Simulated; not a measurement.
# Decaying states in the gap of CsRbScTlF6

A new crystal, CsRbScTlF6: structure, gap and complex bands. It is built by putting Cs for part of the Rb in the Rb2ScTlF6 structure of space group Fm-3m, with the volume rescaled by atomic radii. The parent structure comes from the Materials Project.

Calculated with an electronic-structure code; PBE DFT, plane waves, PAW files, in the first sound run; inputs show where later runs differ.

The structure was built from a prototype and need not be the compound's stable phase.

## (1) The starting structure

The structure is cubic, space group F-43m (No. 216). Conventional cell: a = 9.555 Å, b = 9.555 Å, c = 9.555 Å, α = 90.00°, β = 90.00°, γ = 90.00°. Cs has 12 F at 3.39 Å nearest. Nearest to Rb lie 12 F at 3.39 Å. Nearest to Sc lie 6 F at 2.07 Å. Nearest to Tl lie 6 F at 2.71 Å. Nearest to F lie 1 Sc at 2.07 Å and 1 Tl at 2.71 Å and 2 Rb at 3.39 Å and 2 Cs at 3.39 Å. It derives from Rb2ScTlF6. Cs for part of the Rb in the Rb2ScTlF6 structure of space group Fm-3m. Farther neighbours and most contacts between anions are not listed.

## (2) Relaxing the new crystal

The substituted atoms don't fit the parent's cell, so cell and atoms relax together. A small smearing keeps the run stable in case the gap closes on the way.

The input, input.yaml:

```yaml
crystal:
  lattice:
    - [0.0, 4.7774461468, 4.7774461468]
    - [4.7774461468, 0.0, 4.7774461468]
    - [4.7774461468, 4.7774461468, 0.0]
  atoms:
    - { symbol: Cs, position: [0.75, 0.75, 0.75] }
    - { symbol: Rb, position: [0.25, 0.25, 0.25] }
    - { symbol: Sc, position: [0.0, 0.0, 0.0] }
    - { symbol: Tl, position: [0.5, 0.5, 0.5] }
    - { symbol: F, position: [0.783327, 0.216673, 0.216673] }
    - { symbol: F, position: [0.216673, 0.216673, 0.783327] }
    - { symbol: F, position: [0.216673, 0.783327, 0.783327] }
    - { symbol: F, position: [0.216673, 0.783327, 0.216673] }
    - { symbol: F, position: [0.783327, 0.216673, 0.783327] }
    - { symbol: F, position: [0.783327, 0.783327, 0.216673] }
kpoints:
  mp_grid: { grid: [4, 4, 4] }
scf:
  occupations: { method: gaussian, width: 0.03 }
hamiltonian:
  xc: pbe
output:
  forces: true
  stress: true
relax:
  f_tol: 0.02
  max_steps: 60
  cell: {}
```

Launch:

```console
dft run input.yaml --threads 2 --pin off --max-ram 4096MiB --backend cpu --events-out ev --progress --plain --runs-dir out
```

Numbers of over 12 decimals in the logs are rounded to 6 here.

The log of the run:

```text
Engine: dft, aarch64-unknown-linux-gnu
Pseudopotentials: kind: paw
Pseudopotential: Cs, paw, valence charge 9, recommended cutoff 420 eV (normal), Cs.paw
Pseudopotential: Rb, paw, valence charge 9, recommended cutoff 420 eV (normal), Rb.paw
Pseudopotential: Sc, paw, valence charge 11, recommended cutoff 420 eV (normal), Sc.paw
Pseudopotential: Tl, paw, valence charge 13, recommended cutoff 420 eV (normal), Tl.paw
Pseudopotential: F, paw, valence charge 7, recommended cutoff 420 eV (normal), F.paw
Functional definition: PBE
  parameter kappa = 0.804
  parameter beta = 0.066725
  exchange = pbe_x(kappa = kappa, mu = beta*pi^2/3)
  correlation = pbe_c(beta = beta)
Crystal: 10 atoms, lattice volume = 218.081 Å³
Basis set: ecut = 420 eV, 4279 PW (Γ), exchange–correlation on 96×96×96 points (8 copies of the dense FFT grid, shifted against one another)
Bands: 52, of which v1, the nominal top of the filled ones, is band 42 counted from 1 (41 counted from 0)
Symmetry: 24 space group operations
Space group: F-43m (ITA 216), of the structure as read, at distance tolerance 6.0e-5 Å
k-points: 8 of 64 (time reversal used)
Non-local potential: Cs, projectors of the file, l = 0: 3, l = 1: 2, l = 2: 2, l = 3: 2
Non-local potential: Rb, projectors of the file, l = 0: 3, l = 1: 2, l = 2: 2
Non-local potential: Sc, projectors of the file, l = 0: 3, l = 1: 2, l = 2: 3, l = 3: 1
Non-local potential: Tl, projectors of the file, l = 0: 2, l = 1: 2, l = 2: 2, l = 3: 1
Non-local potential: F, projectors of the file, l = 0: 2, l = 1: 2, l = 2: 1
PAW form: soft (Blöchl's): semilocal exchange-correlation on the pseudo side does not see the compensation charge
PAW one-centre angular grid: Cs, 194 points (default); XC on 64 Gauss nodes
PAW one-centre angular grid: Rb, 110 points (default); XC on 64 Gauss nodes
PAW one-centre angular grid: Sc, 590 points (default); XC on 64 Gauss nodes
PAW one-centre angular grid: Tl, 590 points (default); XC on 64 Gauss nodes
PAW one-centre angular grid: F, 110 points (default); XC on 64 Gauss nodes
Initial density: superposition of atomic densities (neutral atoms: chi_scale 0, normalization atom), corrected by the library's trained network
Initial wavefunctions: pseudopotential atomic-orbital guess
Functional: x = pbe(κ = 0.804, μ = 0.219515), c = pbe(β = 0.066725)
SCF iter   1: F=—  HF=-27382.355996 eV  |F-HF|=—  |Δ(HF+E_count)|=         —  Δρ=9.41e-4  dr2=5.43e-3  ethr=1.77e-3  ⟨swp⟩=8.8  Hψ=1900  notcnv=0
preconditioner: auto → Resta (q_TF=auto, 2.327 Å⁻¹)  ε∞=3.5  [insulator: Δε(μ)=5.101 eV  Ē_g=13.699 eV  σ=0.030 eV  W_gap=1.00  n_scr=58 (ndim 8)  ℏωp=21.6 eV  f_vac=0.116  D(μ)=0.00/eV (n_scr^D=0)  ε∞_Penn≈3.5]
SCF iter   2: F=—  HF=-27382.355592 eV  |F-HF|=—  |Δ(HF+E_count)|=   4.04e-4  Δρ=5.50e-4  dr2=1.52e-3  ethr=6.47e-6  ⟨swp⟩=2.2  Hψ=627  notcnv=0  defer=25
SCF iter   3: F=—  HF=-27382.355715 eV  |F-HF|=—  |Δ(HF+E_count)|=   1.24e-4  Δρ=4.85e-4  dr2=4.08e-4  ethr=1.82e-6  ⟨swp⟩=2.0  Hψ=542  notcnv=0  defer=25
SCF iter   4: F=—  HF=-27382.355667 eV  |F-HF|=—  |Δ(HF+E_count)|=   4.88e-5  Δρ=1.30e-4  dr2=4.51e-5  ethr=4.85e-7  ⟨swp⟩=2.0  Hψ=680  notcnv=0  defer=25
SCF iter   5: F=—  HF=-27382.355566 eV  |F-HF|=—  |Δ(HF+E_count)|=   1.01e-4  Δρ=3.10e-5  dr2=3.50e-6  ethr=5.37e-8  ⟨swp⟩=2.0  Hψ=537  notcnv=0  defer=25
SCF iter   6: F=—  HF=-27382.355569 eV  |F-HF|=—  |Δ(HF+E_count)|=   3.05e-6  Δρ=6.33e-6  dr2=1.36e-7  ethr=4.17e-9  ⟨swp⟩=2.0  Hψ=625  notcnv=0  defer=25
SCF iter   7: F=-27382.355569 eV  HF=-27382.355569 eV  |F-HF|=7.46e-10  |Δ(HF+E_count)|=   7.89e-8  Δρ=1.32e-6  dr2=7.64e-9  ethr=1.19e-10  ⟨swp⟩=4.0  Hψ=1424  notcnv=0
SCF 1 converged in 7 iterations: F = -27382.355569 eV  dr2 = 7.64e-9
  greatest PAW one-centre occupation: 0.998 electrons in one spin orbital (limit 2), on the Sc atom at site 2 (counted from 0), in its partial waves of l = 0
relax step   1: F+E_penalty+E_count = -27382.35556887 eV  Δ(F+E_penalty+E_count) = +0.000e0 eV  max|allowed force component| = 4.193e-1 eV/Å  Δτ_max = 0.0000 Å  P = -1.533 GPa  Ω = 218.081 Å³  (7 SCF iters, dr2 threshold 1.00e-7 eV, accepted)
Crystal: 10 atoms, lattice volume = 214.453 Å³
Initial density: handed on by an earlier stage of this run
Initial wavefunctions: those handed on with the density
iter 1 solved again at ethr=8.18e-6 eV; its pass at ethr=3.10e-3 eV (dr2=6.87e-3 eV) is discarded
SCF iter   1: F=—  HF=-27382.410641 eV  |F-HF|=—  |Δ(HF+E_count)|=         —  Δρ=2.19e-3  dr2=6.74e-3  ethr=8.18e-6  ⟨swp⟩=2.2  Hψ=1934  notcnv=0
preconditioner: auto → Resta (q_TF=auto, 2.334 Å⁻¹)  ε∞=3.5  [insulator: Δε(μ)=5.105 eV  Ē_g=13.796 eV  σ=0.030 eV  W_gap=1.00  n_scr=58 (ndim 8)  ℏωp=21.8 eV  f_vac=0.110  D(μ)=0.00/eV (n_scr^D=0)  ε∞_Penn≈3.5]
SCF iter   2: F=—  HF=-27382.408784 eV  |F-HF|=—  |Δ(HF+E_count)|=   1.86e-3  Δρ=1.18e-3  dr2=1.18e-3  ethr=8.02e-6  ⟨swp⟩=3.0  Hψ=834  notcnv=0
SCF iter   3: F=—  HF=-27382.408517 eV  |F-HF|=—  |Δ(HF+E_count)|=   2.67e-4  Δρ=4.36e-4  dr2=3.00e-4  ethr=1.40e-6  ⟨swp⟩=2.0  Hψ=703  notcnv=0
SCF iter   4: F=—  HF=-27382.408338 eV  |F-HF|=—  |Δ(HF+E_count)|=   1.79e-4  Δρ=1.11e-4  dr2=2.47e-5  ethr=3.58e-7  ⟨swp⟩=2.0  Hψ=564  notcnv=0
SCF iter   5: F=—  HF=-27382.408341 eV  |F-HF|=—  |Δ(HF+E_count)|=   2.02e-6  Δρ=2.91e-5  dr2=1.80e-6  ethr=2.94e-8  ⟨swp⟩=3.0  Hψ=744  notcnv=0
SCF iter   6: F=-27382.408342 eV  HF=-27382.408342 eV  |F-HF|=5.93e-8  |Δ(HF+E_count)|=   1.25e-6  Δρ=4.87e-6  dr2=8.47e-8  ethr=1.19e-9  ⟨swp⟩=4.0  Hψ=1424  notcnv=0
SCF 2 converged in 6 iterations: F = -27382.408342 eV  dr2 = 8.47e-8
relax step   2: F+E_penalty+E_count = -27382.40834182 eV  Δ(F+E_penalty+E_count) = -5.277e-2 eV  max|allowed force component| = 8.690e-2 eV/Å  Δτ_max = 0.0152 Å  P = -0.371 GPa  Ω = 214.453 Å³  energy of the carried Pulay correction = +7.573e-3 eV  (6 SCF iters, dr2 threshold 1.00e-6 eV, accepted)
Crystal: 10 atoms, lattice volume = 212.881 Å³
Basis set: ecut = 420 eV, 4111 PW (Γ), exchange–correlation on 96×96×96 points (8 copies of the dense FFT grid, shifted against one another)
iter 1 solved again at ethr=1.12e-6 eV; its pass at ethr=3.10e-3 eV (dr2=9.37e-4 eV) is discarded
SCF iter   1: F=—  HF=-27382.414291 eV  |F-HF|=—  |Δ(HF+E_count)|=         —  Δρ=5.95e-4  dr2=9.18e-4  ethr=1.12e-6  ⟨swp⟩=2.2  Hψ=1910  notcnv=0
preconditioner: auto → Resta (q_TF=auto, 2.337 Å⁻¹)  ε∞=3.5  [insulator: Δε(μ)=5.102 eV  Ē_g=13.865 eV  σ=0.030 eV  W_gap=1.00  n_scr=58 (ndim 8)  ℏωp=21.9 eV  f_vac=0.109  D(μ)=0.00/eV (n_scr^D=0)  ε∞_Penn≈3.5]
SCF iter   2: F=—  HF=-27382.414036 eV  |F-HF|=—  |Δ(HF+E_count)|=   2.55e-4  Δρ=3.58e-4  dr2=1.46e-4  ethr=1.09e-6  ⟨swp⟩=2.0  Hψ=818  notcnv=0
SCF iter   3: F=—  HF=-27382.413898 eV  |F-HF|=—  |Δ(HF+E_count)|=   1.38e-4  Δρ=1.32e-4  dr2=4.45e-5  ethr=1.73e-7  ⟨swp⟩=2.0  Hψ=551  notcnv=0
SCF iter   4: F=—  HF=-27382.413885 eV  |F-HF|=—  |Δ(HF+E_count)|=   1.26e-5  Δρ=3.26e-5  dr2=2.99e-6  ethr=5.29e-8  ⟨swp⟩=2.0  Hψ=561  notcnv=0
SCF iter   5: F=-27382.413886 eV  HF=-27382.413885 eV  |F-HF|=1.54e-7  |Δ(HF+E_count)|=   5.19e-7  Δρ=1.08e-5  dr2=1.78e-7  ethr=5.62e-10  ⟨swp⟩=4.0  Hψ=1424  notcnv=0
SCF 3 converged in 5 iterations: F = -27382.413886 eV  dr2 = 1.78e-7
relax step   3: F+E_penalty+E_count = -27382.41388561 eV  Δ(F+E_penalty+E_count) = -5.544e-3 eV  max|allowed force component| = 2.376e-4 eV/Å  Δτ_max = 0.0023 Å  P = +0.045 GPa  Ω = 212.881 Å³  energy of the carried Pulay correction = +1.090e-2 eV  (5 SCF iters, dr2 threshold 4.72e-7 eV, accepted)
[...]
relax step   4: F+E_penalty+E_count = -27382.40518262 eV  Δ(F+E_penalty+E_count) = +8.703e-3 eV  max|allowed force component| = 1.295e-4 eV/Å  Δτ_max = 0.0000 Å  P = -0.053 GPa  Ω = 212.881 Å³  stress off target by 5.31e-2 GPa  SCF on the basis re-selected at this cell (its energy is not comparable with the rows above)  (6 SCF iters)
[...]
relax step   5: F+E_penalty+E_count = -27382.40612202 eV  Δ(F+E_penalty+E_count) = -9.394e-4 eV  max|allowed force component| = 5.302e-3 eV/Å  Δτ_max = 0.0012 Å  P = +0.006 GPa  Ω = 212.448 Å³  energy of the carried Pulay correction = +8.943e-4 eV  (6 SCF iters, dr2 threshold 7.06e-9 eV, accepted)
iter 1 solved again at ethr=4.01e-7 eV; its pass at ethr=3.10e-3 eV (dr2=3.36e-4 eV) is discarded
SCF iter   1: F=—  HF=-27382.405303 eV  |F-HF|=—  |Δ(HF+E_count)|=         —  Δρ=1.81e-5  dr2=1.17e-7  ethr=4.01e-7  ⟨swp⟩=3.0  Hψ=2763  notcnv=0
eigensolver tolerance schedule: the retry pair's looser diagonalisation over-reported the residual by 2871.68 of it (diagonalisation noise at 0.59 of the residual, at the tolerance the schedule requests for it); recorded, not acted on — ethr = c·dr2/N_el stays at c = 1.0e-1
preconditioner: auto → Resta (q_TF=auto, 2.337 Å⁻¹)  ε∞=3.5  [insulator: Δε(μ)=5.100 eV  Ē_g=13.883 eV  σ=0.030 eV  W_gap=1.00  n_scr=58 (ndim 8)  ℏωp=21.9 eV  f_vac=0.108  D(μ)=0.00/eV (n_scr^D=0)  ε∞_Penn≈3.5]
SCF iter   2: F=—  HF=-27382.405153 eV  |F-HF|=—  |Δ(HF+E_count)|=   1.50e-4  Δρ=8.11e-6  dr2=5.28e-8  ethr=1.39e-10  ⟨swp⟩=3.1  Hψ=1112  notcnv=0
SCF iter   3: F=—  HF=-27382.405153 eV  |F-HF|=—  |Δ(HF+E_count)|=   1.15e-8  Δρ=4.31e-6  dr2=5.41e-9  ethr=6.28e-11  ⟨swp⟩=2.0  Hψ=562  notcnv=0
SCF iter   4: F=—  HF=-27382.405153 eV  |F-HF|=—  |Δ(HF+E_count)|=   5.65e-9  Δρ=1.74e-6  dr2=9.51e-10  ethr=6.44e-12  ⟨swp⟩=2.0  Hψ=699  notcnv=0
SCF iter   5: F=—  HF=-27382.405153 eV  |F-HF|=—  |Δ(HF+E_count)|=   1.40e-9  Δρ=4.60e-7  dr2=1.04e-10  ethr=1.13e-12  ⟨swp⟩=2.4  Hψ=636  notcnv=0
SCF iter   6: F=-27382.405153 eV  HF=-27382.405153 eV  |F-HF|=1.46e-11  |Δ(HF+E_count)|=  1.02e-10  Δρ=1.93e-7  dr2=3.81e-11  ethr=1.00e-12  ⟨swp⟩=3.8  Hψ=1175  notcnv=0
SCF 6 converged in 6 iterations: F = -27382.405153 eV  dr2 = 3.81e-11
relax step   6: F+E_penalty+E_count = -27382.40515262 eV  Δ(F+E_penalty+E_count) = +9.694e-4 eV  max|allowed force component| = 5.322e-3 eV/Å  Δτ_max = 0.0000 Å  P = +0.001 GPa  Ω = 212.448 Å³  stress off target by 8.02e-4 GPa  SCF on the basis re-selected at this cell (its energy is not comparable with the rows above)  (6 SCF iters)
basis re-selected at this cell: Δ(F+E_penalty+E_count) = +9.694e-4 eV, ΔP = -0.005 GPa vs the last step (what re-selecting the basis moved, of the pressure what is left beyond the Pulay correction that the steps carried, after the strain that the cell walked since its last selection, with what the two solves' SCF thresholds leave and, on support functions, any second-order correction that the steps lacked; it is no m [...]
SCF converged after 6 iterations
Free energy (F): -27382.405153 eV
Harris-Foulkes:  -27382.405153 eV  (|F-HF|=1.46e-11)
Internal energy: -27382.405153 eV  (E = F + TS)
E sigma→0 (E₀):  -27382.405153 eV
Fermi energy:    5.557969 eV
--- Per-component energies (eV) ---
  E_band       = -591.678981
  E_kinetic    = 2168.156649
  E_local      = -7308.922800  (includes V_loc(G=0)·N_el)
  E_nonlocal   = 1038.130406
  E_hartree    = 2749.782915
  E_xc         = -1123.855717
  E_vxc        = -1154.129641  (∫ρ·V_xc dr)
  E_paw        = -20002.043827  (= ΣΔE_a)
  E_vpaw       = -834.491965  (= ΣTr[D̂ρ^β])
  E_aug_tail   = 0.012489  (compensation charges beyond the density's cutoff)
  E_ewald      = -4903.665268
  E_smearing   = -0.000000  (= −TS)
  E_closure    = -0.000000  (closes the sum)
  Σ components = -27382.405153   (vs F -27382.405153, Δ=0.00e0)
--- Forces (eV/Å), atoms counted from 1 ---
  atom   1  Cs    -0.00000000    -0.00000000    -0.00000000
  atom   2  Rb     0.00000000     0.00000000     0.00000000
  atom   3  Sc     0.00000000     0.00000000     0.00000000
  atom   4  Tl     0.00000000     0.00000000     0.00000000
  atom   5  F     -0.00532216    -0.00000000    -0.00000000
  atom   6  F      0.00000000    -0.00000000    -0.00532216
  atom   7  F      0.00532216    -0.00000000     0.00000000
  atom   8  F     -0.00000000    -0.00532216    -0.00000000
  atom   9  F      0.00000000     0.00532216     0.00000000
  atom  10  F      0.00000000     0.00000000     0.00532216
  max |Σ_I F_I| component: 9.18e-18 eV/Å
--- Stress (GPa, compression-positive) ---
        0.000802      -0.000000      -0.000000
       -0.000000       0.000802       0.000000
       -0.000000       0.000000       0.000802
  P = ⅓ Tr σ = 0.0008 GPa (0.008 kbar)
--- Relaxed structure (4 steps of the walk, 4 accepted, 2 SCFs on fresh bases) ---
  F+E_penalty+E_count = -27382.40515262 eV   max|allowed force component| = 5.322e-3 eV/Å   (the final SCF, on the basis selected at the relaxed cell)
  cell:  # Å, volume = 212.4479 Å³
    - [0, 4.735954, 4.735954]
    - [4.735954, 0, 4.735954]
    - [4.735954, 4.735954, 0]
  atoms:
    - { symbol: Cs, position: [0.750000, 0.750000, 0.750000] }
    - { symbol: Rb, position: [0.25, 0.25, 0.25] }
    - { symbol: Sc, position: [1.2935681938156015e-19, 0, 0] }
    - { symbol: Tl, position: [0.5, 0.5, 0.5] }
    - { symbol: F, position: [0.785041, 0.214959, 0.214959] }
    - { symbol: F, position: [0.214959, 0.214959, 0.785041] }
    - { symbol: F, position: [0.214959, 0.785041, 0.785041] }
    - { symbol: F, position: [0.214959, 0.785041, 0.214959] }
    - { symbol: F, position: [0.785041, 0.214959, 0.785041] }
    - { symbol: F, position: [0.785041, 0.785041, 0.214959] }
```

It took 19 s on 2 threads of Arm Neoverse V2, shared host; peak memory 0.53 GiB; 35 s of CPU time.

Relaxation path:

```csv
step,energy less that of the first step (eV),largest force component (eV/Å),pressure (GPa),volume (Å³)
1,0.0000,0.4193,-1.53,218.08
2,-0.0528,0.0869,-0.37,214.45
3,-0.0583,0.0002,0.04,212.88
4*,-0.0496,0.0001,-0.05,212.88
5,-0.0506,0.0053,0.01,212.45
6*,-0.0496,0.0053,0.00,212.45
```

Relaxation steps marked * repeat the geometry before them on a plane-wave basis chosen anew for their cell, so energy and pressure can jump there.

Forces are held to the 24 operations that the run works with; a distortion that breaks them can't arise in this run.

```csv
"conventional cell, symmetrised",before,after,change
a (Å),9.555,9.472,-0.9 %
b (Å),9.555,9.472,-0.9 %
c (Å),9.555,9.472,-0.9 %
volume (Å³/atom),21.81,21.24,-2.6 %
```

The atoms that moved most (Å, as changes of fractional coordinates times the final cell):

```csv
atom,dx,dy,dz,length
F7,0.016,0.000,0.000,0.016
F10,0.000,0.000,0.016,0.016
F9,0.000,0.016,0.000,0.016
F6,0.000,0.000,-0.016,0.016
F8,0.000,-0.016,0.000,0.016
F5,-0.016,0.000,0.000,0.016
```

Numbers from this step:

```yaml
free_energy: -27382.4052 eV
fermi_energy: 5.558 eV
pressure: 8.02e-4 GPa
```

The largest force component on a free atom ends at 0.0053 eV/Å.

## (3) Band edges

The energy window and the wavevectors of the next steps follow from the band edges, so these are searched first, off the mesh as well.

The input, input.yaml:

```yaml
crystal:
  lattice:
    - [0.0, 4.735954218, 4.735954218]
    - [4.735954218, 0.0, 4.735954218]
    - [4.735954218, 4.735954218, 0.0]
  atoms:
    - { symbol: Cs, position: [0.75, 0.75, 0.75] }
    - { symbol: Rb, position: [0.25, 0.25, 0.25] }
    - { symbol: Sc, position: [0.0, 0.0, 0.0] }
    - { symbol: Tl, position: [0.5, 0.5, 0.5] }
    - { symbol: F, position: [0.7850414323, 0.2149585677, 0.2149585677] }
    - { symbol: F, position: [0.2149585677, 0.2149585677, 0.7850414323] }
    - { symbol: F, position: [0.2149585677, 0.7850414323, 0.7850414323] }
    - { symbol: F, position: [0.2149585677, 0.7850414323, 0.2149585677] }
    - { symbol: F, position: [0.7850414323, 0.2149585677, 0.7850414323] }
    - { symbol: F, position: [0.7850414323, 0.7850414323, 0.2149585677] }
kpoints:
  mp_grid: { grid: [4, 4, 4] }
  band_path: { path: [VBM, CBM], npoints: 30 }
scf:
  occupations: { method: fixed }
hamiltonian:
  xc: pbe
output:
  eigenvalues: true
  write_potential: true
  write_density: true
  volumetric_format: npy
```

The log of the run:

```text
[...]
Crystal: 10 atoms, lattice volume = 212.448 Å³
Basis set: ecut = 420 eV, 4111 PW (Γ)
Bands: 52, of which v1, the nominal top of the filled ones, is band 42 counted from 1 (41 counted from 0)
Symmetry: 24 space group operations
[...]
k-points: 8 of 64 (time reversal used)
[...]
SCF iter   1: F=—  HF=-27382.405766 eV  |F-HF|=—  |Δ(HF+E_count)|=         —  Δρ=9.31e-4  dr2=5.02e-3  ethr=1.77e-3  ⟨swp⟩=5.0  Hψ=1548  notcnv=0  defer=45
[...]
SCF iter   7: F=-27382.405291 eV  HF=-27382.405291 eV  |F-HF|=6.91e-11  |Δ(HF+E_count)|=   8.14e-8  Δρ=1.14e-6  dr2=5.81e-9  ethr=1.19e-10  ⟨swp⟩=10.8  Hψ=1614  notcnv=0
SCF 1 converged in 7 iterations: F = -27382.405291 eV  dr2 = 5.81e-9
[...]
NSCF: frozen V_eff on 16 k-points
[...]
SCF converged after 7 iterations
Free energy (F): -27382.405291 eV
[...]
Internal energy: -27382.405291 eV  (E = F + TS)
E sigma→0 (E₀):  -27382.405291 eV
Fermi energy:    3.007974 eV
[...]
--- Band table (eV; the first three rows and the last of 8) ---
  k-point 0: bands = [... 38 lower, 1.5399, 1.5399, 1.5399, 2.3770, 8.6825, 8.6825, 8.6825, 8.7398, ... 6 higher]
  k-point 1: bands = [... 38 lower, 1.4981, 1.4981, 1.5125, 2.7453, 8.2305, 8.5623, 8.5623, 8.7992, ... 6 higher]
  k-point 2: bands = [... 38 lower, 1.4518, 1.4518, 1.4808, 3.0080, 8.1960, 8.4901, 8.4901, 8.8812, ... 6 higher]
  k-point 7: bands = [... 38 lower, 1.4188, 1.4673, 1.4808, 2.6690, 8.5624, 8.6357, 8.7873, 8.8605, ... 6 higher]
```

Elapsed: 30 s, on 2 threads; peak memory 0.56 GiB; 59 s of CPU time.

The column dr2 measures how far the density is from self-consistency, as an energy; F and HF (Harris–Foulkes) agree once it is small.

This step gave:

```
free energy         : -27382.4053 eV
Fermi energy        : 3.008 eV
gap on the k-mesh   : 5.100 eV
gap on path         : 5.099 eV, by band count; negative where bands overlap
direct gap on path  : 5.188 eV
edge places on path : 0, 0.4693 1/A along the path
```

The electronic bands at the labelled points (eV, zero at the Fermi level (highest filled level under fixed occupations); v1 is the highest filled band, c1 the lowest empty one):

```csv
point,v4,v3,v2,v1,c1,c2,c3,c4
VBM,-1.56,-1.56,-1.53,0.00,5.19,5.48,5.48,5.87
halfway,-1.55,-1.54,-1.50,-0.16,5.18,5.56,5.56,5.78
CBM,-1.53,-1.53,-1.47,-0.34,5.10,5.63,5.63,5.71
```

The searched edges give 5.10 eV, as on the mesh.

[end of part 1 of 2]

[Logs are printed without paths, hosts, clocks, repeated set-up lines and the standing remarks that a program may print on its own settings, such as how far it seeks lower states.]

[Hosts, paths, dates, database ids (printed as entryN), source tags and the programs' standing remarks are cut or masked in the printed files.]

[New means built here by substitution; the compound itself may be known and measured.]
